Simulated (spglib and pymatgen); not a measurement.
The cell below is in an arbitrary setting: basis, origin, orientation and order of atoms are not standard.

```xyz
24
Lattice="-2.6183 -5.4710 9.0426 -16.1416 0.4843 -10.9362 -4.6526 -1.3720 -8.7327" Properties=species:S:1:pos:R:3 pbc="T T T"
Hg   -14.9916    -5.9865    -3.6277
Hg    -9.2896    -1.9250    -3.1992
Hg   -16.3564    -3.6612    -5.4916
Hg    -8.2115    -5.8338     0.2254
Hg    -9.8590    -1.9073    -8.0264
Hg   -19.1535    -0.6681   -16.5233
Hg   -10.7593    -4.9961     1.8768
Hg   -13.4228    -3.2049    -4.3661
Hg    -2.6308    -1.4394    -0.5752
Hg   -19.8714    -2.1682   -14.0438
Hg    -7.4935    -4.3337    -2.2541
Hg    -3.9400    -4.1749     3.9461
Hg    -6.3560    -1.4687    -2.0737
Hg   -14.8866    -0.5901   -10.5675
Hg   -17.5059    -4.5946    -8.2715
Hg    -7.8257    -4.5398     3.0023
Hg   -11.9530    -0.1338    -9.4420
Hg   -10.5769    -3.4075    -5.5470
Hg   -16.7880    -3.0944   -10.7510
Rb   -13.6825    -3.2510    -8.1490
Rb   -11.2390    -5.4063    -2.1901
Rb    -4.7067    -4.3806     0.3219
Rb   -16.1259    -1.0956   -14.1078
Rb    -6.5166    -2.6056    -5.6836
```

Q: Determine the space group and list the independent atoms.

A: Tetragonal, point group 4/m, Pearson symbol tI48; the primitive cell holds 24 atoms. Sites, in one of the equivalent choices of origin:

Space group I4/m (No. 87); a = b = 11.8448 Å, c = 10.8883 Å, α = β = γ = 90.00°

| atom | site | symmetry | x | y | z |
|---|---|---|---|---|---|
| Rb | 2b | 4/m.. | 0.0000 | 0.0000 | 0.5000 |
| Rb | 8h | m.. | 0.3222 | 0.1170 | 0.0000 |
| Hg | 16i | 1 | 0.2027 | 0.3863 | 0.1371 |
| Hg | 4d | -4.. | 0.0000 | 0.5000 | 0.2500 |
| Hg | 16i | 1 | 0.0801 | 0.1718 | 0.2193 |
| Hg | 2a | 4/m.. | 0.0000 | 0.0000 | 0.0000 |

The structure is the DFT-relaxed one (GGA, GGA+U or r2SCAN) of Materials Project entry mp-31472. Worked out with spglib and pymatgen to 0.01 Å.
